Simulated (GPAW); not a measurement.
**1T-TiSTe monolayer in an electric field**

Aim: the dipole that a field along the normal induces in 1T-TiSTe monolayer.

Calculated with GPAW 26.7.0; GPAW, PAW setups; layer in a repeated cell with vacuum, relaxation of atoms and in-plane cell, in the first sound run; inputs show where later runs differ.

Most raw output is cut from this account.

### Step 1. The structure

The cell holds 3 atoms: 1 Te, 1 Ti and 1 S. Cell: a = 3.580 Å, b = 3.580 Å, c = 17.372 Å, α = 90.0°, β = 90.0°, γ = 120.0°. Vacuum lies along c.

### Step 2. Relaxation

The atoms are relaxed first, since the surface dipole, and with it the work function, follows the positions of the outer layers.

Input file run.py:

```python
import json
import numpy as np
from ase import Atoms
from ase.filters import FrechetCellFilter
from ase.optimize import BFGS
from gpaw import GPAW, PW

slab = Atoms(
    ['Te', 'Ti', 'S'],
    positions=[
        [1.79000, 1.03346, 7.00000],
        [0.00000, 0.00000, 8.94768],
        [-0.00000, 2.06691, 10.37175]],
    cell=[[3.58, 0.0, 0.0], [-1.79, 3.10037, 0.0], [0.0, 0.0, 17.3717]],
    pbc=[True, True, True])

slab.calc = GPAW(mode=PW(600), xc='PBE', kpts={'size': (9, 9, 1), 'gamma': True},
                 occupations={'name': 'fermi-dirac', 'width': 0.05}, nbands='160%',
                 convergence={'density': 1e-05}, maxiter=200,
                 symmetry={'tolerance': 1e-3}, txt='slab.txt')
result = {}
# The in-plane cell is free; stress needs a cell that repeats along all three vectors
path = []
opt = BFGS(FrechetCellFilter(slab, mask=[1, 1, 0, 0, 0, 1]), maxstep=0.2)
opt.attach(lambda: path.append((slab.get_potential_energy(), slab.positions.tolist(), slab.get_forces().tolist())))
result['relaxed'] = bool(opt.run(fmax=0.02, steps=45))
result['path'] = path
result['cell'] = slab.cell.tolist()
print('in-plane lattice', slab.cell.cellpar().round(4)[[0, 1, 5]])
energy = slab.get_potential_energy()
fermi = slab.calc.get_fermi_level()
v = slab.calc.get_electrostatic_potential().mean((0, 1)) - fermi
n = slab.calc.get_pseudo_density().mean((0, 1))
L = slab.cell[2, 2]
z = np.arange(len(v)) * L / len(v)
low, high = slab.positions[:, 2].min(), slab.positions[:, 2].max()
below, above = np.interp([low - 4.8, high + 4.8], z, v)
slopes = [np.interp(x, z, np.gradient(v, z)) for x in (low - 4.8, high + 4.8)]
eps = np.array([[slab.calc.get_eigenvalues(k, s) for k in range(len(slab.calc.get_ibz_k_points()))]
                for s in range(slab.calc.get_number_of_spins())]) - fermi
top, bottom = eps[eps < 0].max(), eps[eps > 0].min()
dipole = slab.get_dipole_moment()[2]
print(f'energy {energy:.4f} eV, Fermi level {fermi:.4f} eV, dipole {dipole:.5f} e A')
print(f'potential 4.8 A off the faces, from the Fermi level: lower {below:.4f} eV, upper {above:.4f} eV')
print(f'slope of the potential there: lower {slopes[0]:.5f}, upper {slopes[1]:.5f} eV/A')
print(f'nearest levels on the mesh: {top:.4f} and {bottom:.4f} eV')
print('magnetic moment', round(slab.get_magnetic_moment(), 3))
result.update(energy=energy, fermi=fermi, dipole=dipole, below=below, above=above, slopes=slopes, edges=[top, bottom],
              z=z.tolist(), v=v.tolist(), n=n.tolist(), positions=slab.positions.tolist(),
              forces=slab.get_forces(apply_constraint=False).tolist(), moments=slab.get_magnetic_moments().tolist())
json.dump(result, open('result.json', 'w'))
```

The run is started by

```
$ OMP_NUM_THREADS=1 OPENBLAS_NUM_THREADS=1 python run.py
```

Elapsed: 4 min, on 1 thread of Intel Xeon Platinum 8375C at 2.90GHz (Ice Lake), shared host; peak memory 0.33 GiB.

This step gave:

- dipole along the normal: -0.03665 e·Å
- levels nearest the Fermi level on the mesh: -0.1060, 0.03897 eV from the Fermi level

Table of electrostatic potential energy of an electron (without an applied field's), less the Fermi level, planar mean by z:

| z (Å) | electrostatic potential energy of an electron (without an applied field's), less the Fermi level, planar mean (eV) |
| --- | --- |
| 0 | 4.90 |
| 1 | 4.86 |
| 2 | 4.83 |
| 3 | 4.80 |
| 4 | 4.75 |
| 5 | 4.56 |
| 6 | 1.81 |
| 7 | -19.2 |
| 8 | -3.08 |
| 9 | -13.2 |
| 10 | -12.8 |
| 11 | 1.58 |
| 12 | 4.93 |
| 13 | 5.04 |
| 14 | 5.01 |
| 15 | 4.98 |
| 16 | 4.94 |
| 17 | 4.91 |

The pseudo valence density, planar mean by z:

| z (Å) | pseudo valence density, planar mean (e/Å³) |
| --- | --- |
| 3 | 2.7e-5 |
| 4 | 4.5e-4 |
| 5 | 0.00779 |
| 6 | 0.117 |
| 7 | 0.130 |
| 8 | 0.281 |
| 9 | 1.11 |
| 10 | 0.407 |
| 11 | 0.173 |
| 12 | 0.00834 |
| 13 | 3.5e-4 |
| 14 | 1.6e-5 |

The relaxation lowered the energy of the cell by 0.161 eV (energies extrapolated to zero smearing; the optimiser's log prints free energies). The largest force left on a free atom is 0.018 eV/Å.

### Step 3. The slab's potential

With the geometry fixed, the planar mean of the potential gives the vacuum level on each side.

This step: GPAW, PAW setups; slab in vacuum (GPAW 26.7.0).

The cell differs from the one that the last finished run ended in (c 17.372 → 17.118 Å).

Changes to run.py since step 2:

```diff
@@ -3,4 +3,2 @@
 from ase import Atoms
-from ase.filters import FrechetCellFilter
-from ase.optimize import BFGS
 from gpaw import GPAW, PW
@@ -10,21 +8,14 @@
     positions=[
-        [1.79000, 1.03346, 7.00000],
-        [0.00000, 0.00000, 8.94768],
-        [-0.00000, 2.06691, 10.37175]],
-    cell=[[3.58, 0.0, 0.0], [-1.79, 3.10037, 0.0], [0.0, 0.0, 17.3717]],
-    pbc=[True, True, True])
+        [1.79427, 1.03593, 7.00000],
+        [-0.00000, -0.00000, 8.89797],
+        [-0.00000, 2.07184, 10.11790]],
+    cell=[[3.58854, 0.0, 0.0], [-1.79427, 3.10777, 0.0], [0.0, 0.0, 17.1179]],
+    pbc=[True, True, False])
 
-slab.calc = GPAW(mode=PW(600), xc='PBE', kpts={'size': (9, 9, 1), 'gamma': True},
+slab.calc = GPAW(mode=PW(400), xc='PBE', kpts={'size': (9, 9, 1), 'gamma': True},
                  occupations={'name': 'fermi-dirac', 'width': 0.05}, nbands='160%',
                  convergence={'density': 1e-05}, maxiter=200,
+                 poissonsolver={'dipolelayer': 'xy'},
                  symmetry={'tolerance': 1e-3}, txt='slab.txt')
 result = {}
-# The in-plane cell is free; stress needs a cell that repeats along all three vectors
-path = []
-opt = BFGS(FrechetCellFilter(slab, mask=[1, 1, 0, 0, 0, 1]), maxstep=0.2)
-opt.attach(lambda: path.append((slab.get_potential_energy(), slab.positions.tolist(), slab.get_forces().tolist())))
-result['relaxed'] = bool(opt.run(fmax=0.02, steps=45))
-result['path'] = path
-result['cell'] = slab.cell.tolist()
-print('in-plane lattice', slab.cell.cellpar().round(4)[[0, 1, 5]])
 energy = slab.get_potential_energy()
```

The job ended after 17 s (1 thread; peak memory 0.19 GiB).

Numbers from this step:

* dipole along the normal: -0.02544 e·Å
* levels nearest the Fermi level on the mesh: -0.1074, 0.03939 eV from the Fermi level
* upper work function: 5.108 eV
* lower work function: 4.699 eV

Electrostatic potential energy of an electron (without an applied field's), less the Fermi level, planar mean against z:

| z (Å) | electrostatic potential energy of an electron (without an applied field's), less the Fermi level, planar mean (eV) |
| --- | --- |
| 0.0 | 4.90 |
| 0.5 | 4.70 |
| 1.0 | 4.70 |
| 1.5 | 4.70 |
| 2.0 | 4.70 |
| 2.5 | 4.70 |
| 3.0 | 4.70 |
| 3.5 | 4.70 |
| 4.0 | 4.69 |
| 4.5 | 4.64 |
| 5.0 | 4.47 |
| 5.5 | 3.74 |
| 6.0 | 0.869 |
| 6.5 | -8.74 |
| 7.0 | -19.8 |
| 7.5 | -9.51 |
| 8.0 | -2.80 |
| 8.5 | -7.91 |
| 9.0 | -12.9 |
| 9.5 | -7.92 |
| 10.0 | -14.4 |
| 10.5 | -5.94 |
| 11.0 | 2.53 |
| 11.5 | 4.58 |
| 12.0 | 5.00 |
| 12.5 | 5.09 |
| 13.0 | 5.10 |
| 13.5 | 5.11 |
| 14.0 | 5.11 |
| 14.5 | 5.11 |
| 15.0 | 5.11 |
| 15.5 | 5.11 |
| 16.0 | 5.11 |
| 16.5 | 5.11 |
| 17.0 | 4.97 |

Table of pseudo valence density, planar mean by z:

| z (Å) | pseudo valence density, planar mean (e/Å³) |
| --- | --- |
| 0.00 | 0 |
| 0.43 | 0 |
| 0.86 | 0 |
| 1.28 | 1.4e-6 |
| 1.93 | 0 |
| 2.35 | 4.7e-6 |
| 2.78 | 1.8e-5 |
| 3.21 | 6.3e-5 |
| 3.64 | 2.2e-4 |
| 4.07 | 7.2e-4 |
| 4.49 | 0.00243 |
| 4.92 | 0.00821 |
| 5.56 | 0.0492 |
| 5.99 | 0.144 |
| 6.42 | 0.286 |
| 6.85 | 0.142 |
| 7.28 | 0.238 |
| 7.70 | 0.320 |
| 8.13 | 0.284 |
| 8.77 | 1.04 |
| 9.20 | 0.847 |
| 9.63 | 0.478 |
| 10.06 | 0.353 |
| 10.48 | 0.337 |
| 10.91 | 0.165 |
| 11.34 | 0.0487 |
| 11.98 | 0.00628 |
| 12.41 | 0.00159 |
| 12.84 | 4.1e-4 |
| 13.27 | 1.1e-4 |
| 13.69 | 2.8e-5 |
| 14.12 | 7.6e-6 |
| 14.55 | 2.4e-6 |
| 14.98 | 0 |
| 15.62 | 0 |
| 16.05 | 0 |
| 16.48 | 0 |
| 16.90 | 0 |

The potential is flat to 2.1e-4 eV/Å where it is read, so the vacuum is wide enough.

### Step 4. In a field

A uniform field along the normal polarises the slab; the atoms stay fixed, so this is the electronic response alone.

Changes to run.py since step 3:

```diff
@@ -4,2 +4,3 @@
 from gpaw import GPAW, PW
+from gpaw.external import ConstantElectricField
 
@@ -18,2 +19,3 @@
                  poissonsolver={'dipolelayer': 'xy'},
+                 external=ConstantElectricField(-0.2, [0, 0, 1]),
                  symmetry={'tolerance': 1e-3}, txt='slab.txt')
```

It took 47 s on 1 thread; peak memory 0.25 GiB.

Numbers from this step:

* dipole along the normal: -0.09150 e·Å
* levels nearest the Fermi level on the mesh: -0.1003, 0.03646 eV from the Fermi level
* potential below the slab, the applied field's own ramp left out: 4.131 eV from the Fermi level
* potential above the slab, the applied field's own ramp left out: 5.616 eV from the Fermi level

Electrostatic potential energy of an electron (without an applied field's), less the Fermi level, planar mean against z:

z (Å), electrostatic potential energy of an electron (without an applied field's), less the Fermi level, planar mean (eV) and a bar from the least value:
```
      0.0        4.9 #############################
      0.5        4.1 ############################
      1.0        4.1 ############################
      1.5        4.1 ############################
      2.0        4.1 ############################
      2.5        4.1 ############################
      3.0        4.1 ############################
      3.5        4.1 ############################
      4.0        4.1 ############################
      4.5        4.1 ############################
      5.0        3.9 ############################
      5.5        3.2 ###########################
      6.0        0.4 ########################
      6.5       -9.1 #############
      7.0      -20.1 
      7.5       -9.7 ############
      8.0       -2.9 ####################
      8.5       -7.9 ##############
      9.0      -12.8 ########
      9.5       -7.7 ##############
     10.0      -14.1 #######
     10.5       -5.6 #################
     11.0        3.0 ###########################
     11.5        5.1 #############################
     12.0        5.5 ##############################
     12.5        5.6 ##############################
     13.0        5.6 ##############################
     13.5        5.6 ##############################
     14.0        5.6 ##############################
     14.5        5.6 ##############################
     15.0        5.6 ##############################
     15.5        5.6 ##############################
     16.0        5.6 ##############################
     16.5        5.6 ##############################
     17.0        5.1 #############################
```

The dipole is now -0.0915 e Å, against -0.025 in the run without a field.

### Step 5. In a field

Changes to run.py since step 4:

```diff
@@ -19,3 +19,3 @@
                  poissonsolver={'dipolelayer': 'xy'},
-                 external=ConstantElectricField(-0.2, [0, 0, 1]),
+                 external=ConstantElectricField(-0.1, [0, 0, 1]),
                  symmetry={'tolerance': 1e-3}, txt='slab.txt')
```

Wall time 47 s (1 thread); peak memory 0.26 GiB.

Numbers from this step:

* dipole along the normal: -0.05835 e·Å
* levels nearest the Fermi level on the mesh: -0.1038, 0.03794 eV from the Fermi level
* potential below the slab, the applied field's own ramp left out: 4.415 eV from the Fermi level
* potential above the slab, the applied field's own ramp left out: 5.361 eV from the Fermi level

The electrostatic potential energy of an electron (without an applied field's), less the Fermi level, planar mean by z:

| z (Å) | electrostatic potential energy of an electron (without an applied field's), less the Fermi level, planar mean (eV) |
| --- | --- |
| 0 | 4.89 |
| 1 | 4.41 |
| 2 | 4.41 |
| 3 | 4.41 |
| 4 | 4.40 |
| 5 | 4.19 |
| 6 | 0.634 |
| 7 | -20.0 |
| 8 | -2.85 |
| 9 | -12.9 |
| 10 | -14.2 |
| 11 | 2.75 |
| 12 | 5.25 |
| 13 | 5.36 |
| 14 | 5.36 |
| 15 | 5.36 |
| 16 | 5.36 |
| 17 | 5.05 |

The dipole is now -0.0584 e Å, against -0.025 in the run without a field.

### Step 6. Field on

Changes to run.py since step 5:

```diff
@@ -19,3 +19,3 @@
                  poissonsolver={'dipolelayer': 'xy'},
-                 external=ConstantElectricField(-0.1, [0, 0, 1]),
+                 external=ConstantElectricField(-0.05, [0, 0, 1]),
                  symmetry={'tolerance': 1e-3}, txt='slab.txt')
```

Elapsed: 46 s, on 1 thread; peak memory 0.26 GiB.

### Step 7. Field on

Changes to run.py since step 6:

```diff
@@ -19,3 +19,3 @@
                  poissonsolver={'dipolelayer': 'xy'},
-                 external=ConstantElectricField(-0.05, [0, 0, 1]),
+                 external=ConstantElectricField(0.05, [0, 0, 1]),
                  symmetry={'tolerance': 1e-3}, txt='slab.txt')
```

It took 49 s on 1 thread; peak memory 0.26 GiB.

The electrostatic potential energy of an electron (without an applied field's), less the Fermi level, planar mean by z:

| z (Å) | electrostatic potential energy of an electron (without an applied field's), less the Fermi level, planar mean (eV) |
| --- | --- |
| 0.0 | 4.91 |
| 0.5 | 4.84 |
| 1.0 | 4.84 |
| 1.5 | 4.84 |
| 2.0 | 4.84 |
| 2.5 | 4.84 |
| 3.0 | 4.84 |
| 3.5 | 4.84 |
| 4.0 | 4.83 |
| 4.5 | 4.78 |
| 5.0 | 4.60 |
| 5.5 | 3.87 |
| 6.0 | 0.987 |
| 6.5 | -8.64 |
| 7.0 | -19.7 |
| 7.5 | -9.46 |
| 8.0 | -2.77 |
| 8.5 | -7.91 |
| 9.0 | -12.9 |
| 9.5 | -7.97 |
| 10.0 | -14.5 |
| 10.5 | -6.03 |
| 11.0 | 2.42 |
| 11.5 | 4.46 |
| 12.0 | 4.88 |
| 12.5 | 4.96 |
| 13.0 | 4.98 |
| 13.5 | 4.98 |
| 14.0 | 4.98 |
| 14.5 | 4.98 |
| 15.0 | 4.98 |
| 15.5 | 4.98 |
| 16.0 | 4.98 |
| 16.5 | 4.98 |
| 17.0 | 4.94 |

### Step 8. In a field

Changes to run.py since step 7:

```diff
@@ -19,3 +19,3 @@
                  poissonsolver={'dipolelayer': 'xy'},
-                 external=ConstantElectricField(0.05, [0, 0, 1]),
+                 external=ConstantElectricField(0.1, [0, 0, 1]),
                  symmetry={'tolerance': 1e-3}, txt='slab.txt')
```

It took 50 s on 1 thread; peak memory 0.26 GiB.

Electrostatic potential energy of an electron (without an applied field's), less the Fermi level, planar mean against z:

| z (Å) | electrostatic potential energy of an electron (without an applied field's), less the Fermi level, planar mean (eV) |
| --- | --- |
| 0.0 | 4.92 |
| 0.5 | 4.99 |
| 1.0 | 4.99 |
| 1.5 | 4.99 |
| 2.0 | 4.99 |
| 2.5 | 4.99 |
| 3.0 | 4.98 |
| 3.5 | 4.98 |
| 4.0 | 4.97 |
| 4.5 | 4.93 |
| 5.0 | 4.74 |
| 5.5 | 4.00 |
| 6.0 | 1.10 |
| 6.5 | -8.54 |
| 7.0 | -19.7 |
| 7.5 | -9.40 |
| 8.0 | -2.75 |
| 8.5 | -7.91 |
| 9.0 | -13.0 |
| 9.5 | -8.01 |
| 10.0 | -14.5 |
| 10.5 | -6.12 |
| 11.0 | 2.31 |
| 11.5 | 4.34 |
| 12.0 | 4.75 |
| 12.5 | 4.84 |
| 13.0 | 4.85 |
| 13.5 | 4.86 |
| 14.0 | 4.86 |
| 14.5 | 4.86 |
| 15.0 | 4.86 |
| 15.5 | 4.86 |
| 16.0 | 4.86 |
| 16.5 | 4.86 |
| 17.0 | 4.90 |

The dipole is now 0.00801 e Å, against -0.025 in the run without a field.

### Step 9. Field on

Changes to run.py since step 8:

```diff
@@ -19,3 +19,3 @@
                  poissonsolver={'dipolelayer': 'xy'},
-                 external=ConstantElectricField(0.1, [0, 0, 1]),
+                 external=ConstantElectricField(0.2, [0, 0, 1]),
                  symmetry={'tolerance': 1e-3}, txt='slab.txt')
```

The job ended after 52 s (1 thread; peak memory 0.26 GiB).

The dipole is now 0.0412 e Å, against -0.025 in the run without a field.

### Step 10. In a field

Changes to run.py since step 9:

```diff
@@ -19,3 +19,3 @@
                  poissonsolver={'dipolelayer': 'xy'},
-                 external=ConstantElectricField(0.2, [0, 0, 1]),
+                 external=ConstantElectricField(0.3, [0, 0, 1]),
                  symmetry={'tolerance': 1e-3}, txt='slab.txt')
```

It took 49 s on 1 thread; peak memory 0.26 GiB.

The dipole is now 0.0745 e Å, against -0.025 in the run without a field.

### Step 11. The series

The members are put on one axis.

This step: induced dipole against applied field (GPAW 26.7.0).

The dipole along the normal by field:

| field (V/Å) | dipole along the normal (e·Å) |
| --- | --- |
| -0.200 | -0.0915 |
| -0.100 | -0.0584 |
| -0.050 | -0.0418 |
| 0.000 | -0.0254 |
| 0.050 | -0.00860 |
| 0.100 | 0.00801 |
| 0.200 | 0.0412 |
| 0.300 | 0.0745 |

### Step 12. What came out

| Quantity | Value |
| --- | --- |
| work function, upper and lower face | 5.108 and 4.699 eV |
| dipole along the normal | -0.0254 e Å |
| induced dipole per field | 0.332 e Å per V/Å |
| out-of-plane polarisability per area, α/(ε0 A) | 5.39 Å |

What this shows: The field induces 0.332 e Å per V/Å, a polarisable thickness α/(ε0 A) of 5.39 Å beside 3.12 Å between the outermost nuclei. A perfect conductor would give the distance between its two image planes; a dielectric of thickness t gives t(1 - 1/ε). The two faces differ by 0.41 eV, the step that the slab's dipole makes (e p/(ε0 A) gives 0.41 eV), so the dipole layer is needed. The induced dipole is linear in the field over this range. The relaxation of atoms and cell ran in a fully periodic cell without the dipole layer, so the atoms of this polar layer felt a small spurious field. The runs had no spin polarisation, so a magnetic state, which thin layers of d-metal atoms can have, wasn't tested. The layer's cell and atoms come from the relaxation; spin-orbit coupling and temperature are left out.

[Logs are printed without paths, hosts, clocks, repeated set-up lines and the standing remarks that a program may print on its own settings, such as how far it seeks lower states.]

[Hosts, paths, dates, database ids (printed as entryN), source tags and the programs' standing remarks are cut or masked in the printed files.]
